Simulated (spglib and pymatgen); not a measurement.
```cif
data_Cs16In4O14
_chemical_formula_sum 'Cs16 In4 O14'
_space_group_name_H-M_alt 'P21/c'
_space_group_IT_number 14
_space_group_name_Hall '-P 2ybc'
_cell_length_a 7.49130
_cell_length_b 18.85847
_cell_length_c 7.31061
_cell_angle_alpha 90.000
_cell_angle_beta 118.883
_cell_angle_gamma 90.000
loop_
_atom_site_label
_atom_site_type_symbol
_atom_site_symmetry_multiplicity
_atom_site_Wyckoff_symbol
_atom_site_fract_x
_atom_site_fract_y
_atom_site_fract_z
_atom_site_occupancy
Cs1 Cs 4 e 0.76690 0.49610 0.03380 1
Cs2 Cs 4 e 0.76180 0.29300 0.04160 1
Cs3 Cs 4 e 0.35990 0.08470 0.00660 1
Cs4 Cs 4 e 0.21920 0.19280 0.45290 1
In1 In 4 e 0.14630 0.90230 0.00080 1
O1 O 2 a 0.00000 0.00000 0.00000 1
O2 O 4 e 0.04160 0.32230 0.48830 1
O3 O 4 e 0.15720 0.60650 0.22340 1
O4 O 4 e 0.57070 0.40170 0.23360 1
```

Task: List the strongest reflections for Cu Kα radiation (λ = 1.54184 Å).

Result: Simulated powder pattern, Cu Kα, λ = 1.54184 Å (kinematic, ideal powder, no thermal factors, no anomalous dispersion; the 30 strongest lines at most, above 1 %, up to 2θ = 90°):

```
2θ (°)  I/Imax (%)                hkl
------  ----------  -----------------
24.24          9.4           (-2 1 1)
25.60           15           (-2 2 1)
27.19           25              (200)
27.45          100              (051)
27.88           49              (002)
28.01           25           (-2 0 2)
30.49          5.4           (-2 4 1)
30.75           14              (230)
31.49           14           (-2 3 2)
33.28          4.9              (240)
33.73           41           (-2 5 1)
33.97          4.3           (-2 4 2)
36.64          4.5              (211)
37.59          8.3              (221)
38.82          6.1           (-2 2 3)
43.76           12              (251)
44.78          4.2           (-1 5 3)
44.85           12           (-2 5 3)
48.26           11           (0 10 0)
49.05           15              (053)
50.58          7.8           (-4 1 1)
51.56          7.3           (-4 1 3)
52.61          5.7           (-4 4 2)
56.27          5.7           (2 10 0)
56.65          9.2           (0 10 2)
56.73          5.7          (-2 10 2)
57.29          6.3           (-4 6 2)
57.60          4.4              (004)
64.04          4.3              (460)
65.73          4.5  (-4 6 4)+(-4 8 3)
```

Structure: Materials Project mp-1196865, relaxed with DFT. (spglib and pymatgen; tolerance 0.01 Å.)
